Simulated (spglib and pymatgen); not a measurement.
Space group Pm-3m (No. 221); a = b = c = 3.676 Å, α = β = γ = 90.00°

```tsv
atom	site	symmetry	x	y	z
Ho	1b	m-3m	0.5000	0.5000	0.5000
Hg	1a	m-3m	0.0000	0.0000	0.0000
```

Task: Which reflections appear in the electron diffraction pattern down [001]?

Result: one of each Friedel pair, out to 0.86 1/Å (kinematic intensities, thin crystal, no double diffraction; above 0.5 % of the strongest):

```
hkl     g (1/Å)  d (Å)  I (%)
------  -------  -----  -----
110       0.385  2.599    100
1 -1 0    0.385  2.599    100
200       0.544  1.838     59
020       0.544  1.838     59
220       0.769  1.300     31
2 -2 0    0.769  1.300     31
310       0.860  1.163     24
3 -1 0    0.860  1.163     24
130       0.860  1.163     24
1 -3 0    0.860  1.163     24
```

The structure is the DFT-relaxed one (GGA, GGA+U or r2SCAN) of Materials Project entry mp-1092. Worked out with spglib and pymatgen to 0.01 Å.
